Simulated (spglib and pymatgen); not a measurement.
## K2CrAgF6 structure problem

Space group Fm-3m (No. 225); a = b = c = 8.6706 Å, α = β = γ = 90.00°

```
atom  site  symmetry       x       y       z
----  ----  --------  ------  ------  ------
K       8c      -43m  0.2500  0.2500  0.2500
Cr      4a      m-3m  0.0000  0.0000  0.0000
Ag      4b      m-3m  0.5000  0.5000  0.5000
F      24e      4m.m  0.0000  0.0000  0.2233
```

Problem. Which reflections appear in the electron diffraction pattern down [1 -1 0]?

Solution. one of each Friedel pair, out to 0.65 1/Å (kinematic intensities, thin crystal, no double diffraction; above 0.5 % of the strongest):

| hkl | g (1/Å) | d (Å) | I (%) |
|---|---|---|---|
| 002 | 0.231 | 4.335 | 7.3 |
| 220 | 0.326 | 3.066 | 52 |
| 113 | 0.383 | 2.614 | 1.3 |
| 1 1 -3 | 0.383 | 2.614 | 1.3 |
| 222 | 0.400 | 2.503 | 6.8 |
| 2 2 -2 | 0.400 | 2.503 | 6.8 |
| 004 | 0.461 | 2.168 | 100 |
| 331 | 0.503 | 1.989 | 3.1 |
| 3 3 -1 | 0.503 | 1.989 | 3.1 |
| 224 | 0.565 | 1.770 | 18 |
| 2 2 -4 | 0.565 | 1.770 | 18 |
| 333 | 0.599 | 1.669 | 4.9 |
| 3 3 -3 | 0.599 | 1.669 | 4.9 |
| 440 | 0.652 | 1.533 | 51 |

Structure: Materials Project mp-1112287, relaxed with DFT. Analysis: spglib and pymatgen, 0.01 Å.
